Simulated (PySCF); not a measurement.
Gas-phase reaction: 2 BH₂F + 4 F + NH₂ + N = 2 BF₃.NH₃

Computed with PySCF and rigid-rotor harmonic-oscillator thermochemistry at 1 bar. † marks an energy on the PBE0/def2-TZVP geometry and frequencies; other levels use their own. MP2 and CCSD(T) freeze the core. 6-31G* has spherical d functions here. Open shells (unrestricted): F (multiplicity 2, electronic degeneracy 6), NH₂ (multiplicity 2), N (multiplicity 4); the rest are closed-shell singlets. Spin-orbit splitting is ignored; it lowers the true energy and changes the entropy of F. B3LYP is the form with VWN-RPA correlation. Adducts (BF₃.NH₃) have no counterpoise correction, and HF, PBE, BLYP, B3LYP and PBE0 lack dispersion. BH₂F, BF₃.NH₃: computed as isolated molecules; such fragments, hydroxides, amides, oligomers or adducts are transient or little studied in the gas. MP2 isn't extrapolated to the basis-set limit; its ΔH°(298 K) is -2898.5 kJ in def2-SVP and -2966.6 kJ in def2-TZVPP. CCSD(T) isn't extrapolated to the basis-set limit; its ΔH°(298 K) is -2745.5 kJ in def2-SVP and -2804.7 kJ in def2-TZVPP. The harmonic model lacks anharmonicity and excited electronic states, which grow with temperature; levels with a mode under 35 cm⁻¹ are left out. Internal rotation in BF₃.NH₃ is treated as a harmonic vibration of one conformer, which makes the entropy rough.

```csv
level,"ΔE electronic, kJ","ΔH°(298 K), kJ","ΔS°(298 K), J/K","ΔG°(1800 K), kJ"
B3LYP/6-31G*,-2890,-2810,-831,-1305
CCSD(T)/def2-SVP†,-2826,-2746,-833,-1235
HF/6-31G*,-2046,-1958,-839,-432
HF/def2-TZVP†,-2054,-1974,-833,-463
MP2/def2-TZVPP†,-3047,-2967,-833,-1456
PBE/def2-SVP,-3125,-3049,-822,-1564
PBE/def2-TZVP†,-3031,-2950,-833,-1440
PBE0/def2-TZVP,-2928,-2847,-833,-1337
r2SCAN/def2-TZVP†,-2946,-2866,-833,-1355
LDA/def2-TZVP†,-3560,-3479,-833,-1969
ωB97X-V/def2-TZVP†,-2940,-2859,-833,-1349
```
ΔH° is lowest at LDA/def2-TZVP† and highest at HF/6-31G*. No reference value is set beside these.
